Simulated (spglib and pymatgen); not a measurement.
**MnPd$_{3}$ in I4/mmm**

Space group I4/mmm (No. 139); a = b = 3.921 Å, c = 15.565 Å, α = β = γ = 90.00°

| atom | site | symmetry | x | y | z |
|---|---|---|---|---|---|
| Mn | 4e | 4mm | 0.0000 | 0.0000 | 0.1237 |
| Pd | 4e | 4mm | 0.0000 | 0.0000 | 0.3746 |
| Pd | 4c | mmm. | 0.0000 | 0.5000 | 0.0000 |
| Pd | 4d | -4m2 | 0.0000 | 0.5000 | 0.2500 |

### Question
Expand the sites to the full conventional cell.

### Answer
16 atoms, in fractional coordinates:

| atom | x | y | z |
|---|---|---|---|
| Mn | 0.0000 | 0.0000 | 0.1237 |
| Mn | 0.0000 | 0.0000 | 0.8763 |
| Mn | 0.5000 | 0.5000 | 0.3763 |
| Mn | 0.5000 | 0.5000 | 0.6237 |
| Pd | 0.0000 | 0.0000 | 0.3746 |
| Pd | 0.0000 | 0.0000 | 0.6254 |
| Pd | 0.5000 | 0.5000 | 0.1254 |
| Pd | 0.5000 | 0.5000 | 0.8746 |
| Pd | 0.0000 | 0.5000 | 0.0000 |
| Pd | 0.0000 | 0.5000 | 0.5000 |
| Pd | 0.5000 | 0.0000 | 0.0000 |
| Pd | 0.5000 | 0.0000 | 0.5000 |
| Pd | 0.0000 | 0.5000 | 0.2500 |
| Pd | 0.0000 | 0.5000 | 0.7500 |
| Pd | 0.5000 | 0.0000 | 0.2500 |
| Pd | 0.5000 | 0.0000 | 0.7500 |

Structure: Materials Project mp-31138, relaxed with DFT. Analysis: spglib and pymatgen, 0.01 Å.
